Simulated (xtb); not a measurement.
xtb input (GFN2-xTB):

```bash
xtb mol.xyz --gfn 2 --sp --chrg -1 --uhf 0
```
mol.xyz:
```
16

Si    -0.11085727    -0.05007417     0.12172598
C     -1.13529087    -0.61021349     1.45019571
C      1.13216951     1.29326613     0.68583096
C      0.92882980    -1.46898810    -0.63565584
C     -0.85420009     0.76810210    -1.47409757
H     -1.60968046     0.11765689     2.10987113
H     -1.72998014    -1.51654593     1.32805408
H      1.81283092     0.89123927     1.44051218
H      1.72653141     1.68849321    -0.14559691
H      0.59698349     2.13359452     1.14067392
H      1.60840275    -1.88580120     0.11195151
H      0.27215262    -2.27904816    -0.97037327
H      1.51827522    -1.14054871    -1.49903552
H     -1.54709582     0.07451157    -1.96245767
H     -1.43041159     1.65960059    -1.20413710
H     -0.09505675     1.06488649    -2.21126569
```

End of the output:

```
         :::::::::::::::::::::::::::::::::::::::::::::::::::::
         ::                     SUMMARY                     ::
         :::::::::::::::::::::::::::::::::::::::::::::::::::::
         :: total energy             -15.995855720340 Eh    ::
         :: gradient norm              0.027535289603 Eh/a0 ::
         :: HOMO-LUMO gap              4.707221120500 eV    ::
         ::.................................................::
         :: SCC energy               -16.235671579806 Eh    ::
         :: -> isotropic ES            0.123949232175 Eh    ::
         :: -> anisotropic ES          0.025383473060 Eh    ::
         :: -> anisotropic XC         -0.001201719130 Eh    ::
         :: -> dispersion             -0.011304549691 Eh    ::
         :: repulsion energy           0.239815859466 Eh    ::
         :: add. restraining           0.000000000000 Eh    ::
         :: total charge              -1.000000000000 e     ::
         :::::::::::::::::::::::::::::::::::::::::::::::::::::

           -------------------------------------------------
          |                Property Printout                |
           -------------------------------------------------

    * Orbital Energies and Occupations

         #    Occupation            Energy/Eh            Energy/eV
      -------------------------------------------------------------
         1        2.0000           -0.4978339             -13.5468
       ...           ...                  ...                  ...
         4        2.0000           -0.3620367              -9.8515
         5        2.0000           -0.2976049              -8.0982
         6        2.0000           -0.2910833              -7.9208
         7        2.0000           -0.2893563              -7.8738
         8        2.0000           -0.2892898              -7.8720
         9        2.0000           -0.2843825              -7.7384
        10        2.0000           -0.2816957              -7.6653
        11        2.0000           -0.2800454              -7.6204
        12        2.0000           -0.2250896              -6.1250
        13        2.0000           -0.1943455              -5.2884
        14        2.0000           -0.1906607              -5.1881
        15        2.0000           -0.1782615              -4.8507
        16        2.0000           -0.0827920              -2.2529 (HOMO)
        17                          0.0901952               2.4543 (LUMO)
        18                          0.1071176               2.9148
        19                          0.1260597               3.4303
        20                          0.2201369               5.9902
        21                          0.2231169               6.0713
        22                          0.2757184               7.5027
        23                          0.3529356               9.6039
        24                          0.3566221               9.7042
        25                          0.3654033               9.9431
        26                          0.3739679              10.1762
        27                          0.3830434              10.4231
       ...                                ...                  ...
        36                          0.9685651              26.3560
      -------------------------------------------------------------
                  HL-Gap            0.1729872 Eh            4.7072 eV
             Fermi-level            0.0037016 Eh            0.1007 eV

     #   Z          covCN         q      C6AA      α(0)
     1  14 Si       3.497     0.354   104.465    19.784
     2   6 C        2.734    -0.337    37.572    10.036
     3   6 C        3.644    -0.170    24.204     7.072
     4   6 C        3.644    -0.170    24.204     7.072
     5   6 C        3.638    -0.176    24.374     7.102
     6   1 H        0.924    -0.061     4.375     3.271
     7   1 H        0.924    -0.061     4.375     3.271
     8   1 H        0.924    -0.041     3.880     3.080
     9   1 H        0.924    -0.040     3.866     3.075
    10   1 H        0.924    -0.051     4.117     3.173
    11   1 H        0.924    -0.041     3.880     3.080
    12   1 H        0.924    -0.051     4.117     3.173
    13   1 H        0.924    -0.040     3.866     3.075
    14   1 H        0.924    -0.041     3.877     3.079
    15   1 H        0.924    -0.041     3.877     3.079
    16   1 H        0.923    -0.031     3.667     2.995

 Mol. C6AA /au·bohr⁶  :       2787.655875
 Mol. C8AA /au·bohr⁸  :      74617.673669
 Mol. α(0) /au        :         85.416344

Wiberg/Mayer (AO) data.
largest (>0.10) Wiberg bond orders for each atom

 ---------------------------------------------------------------------------
     #   Z sym  total        # sym  WBO       # sym  WBO       # sym  WBO
 ---------------------------------------------------------------------------
     1  14 Si   3.924 --     2 C    1.584     3 C    0.794     4 C    0.794
                             5 C    0.793
     2   6 C    3.654 --     1 Si   1.584     7 H    0.968     6 H    0.968
     3   6 C    3.928 --    10 H    1.013     8 H    1.010     9 H    1.002
                             1 Si   0.794
     4   6 C    3.928 --    12 H    1.013    11 H    1.010    13 H    1.002
                             1 Si   0.794
     5   6 C    3.923 --    14 H    1.004    15 H    1.004    16 H    0.993
                             1 Si   0.793
     6   1 H    0.996 --     2 C    0.968
     7   1 H    0.996 --     2 C    0.968
     8   1 H    0.998 --     3 C    1.010
     9   1 H    0.998 --     3 C    1.002
    10   1 H    0.997 --     3 C    1.013
    11   1 H    0.998 --     4 C    1.010
    12   1 H    0.997 --     4 C    1.013
    13   1 H    0.998 --     4 C    1.002
    14   1 H    0.998 --     5 C    1.004
    15   1 H    0.998 --     5 C    1.004
    16   1 H    0.999 --     5 C    0.993
 ---------------------------------------------------------------------------

Topologies differ in total number of bonds
Writing topology from bond orders to xtbtopo.mol

molecular dipole:
                 x           y           z       tot (Debye)
 q only:        0.297       0.169      -0.399
   full:        0.773       0.508      -1.180       3.811
Note: The following floating-point exceptions are signalling: IEEE_UNDERFLOW_FLAG IEEE_DENORMAL
normal termination of xtb
molecular quadrupole (traceless):
                xx          xy          yy          xz          yz          zz
 q only:        0.794      -1.070       0.314       2.196       0.624      -1.108
  q+dip:        1.391      -0.838       0.589       1.722       1.391      -1.980
   full:        1.205      -1.262       2.125       2.989       3.041      -3.330

           -------------------------------------------------
          | TOTAL ENERGY              -15.995855720340 Eh   |
          | GRADIENT NORM               0.027535289603 Eh/α |
          | HOMO-LUMO GAP               4.707221120500 eV   |
           -------------------------------------------------

------------------------------------------------------------------------
------------------------------------------------------------------------
 total:
 SCF:
```

It need not be the lowest isomer of its formula. Whether it binds its extra electron was not tested at this geometry.
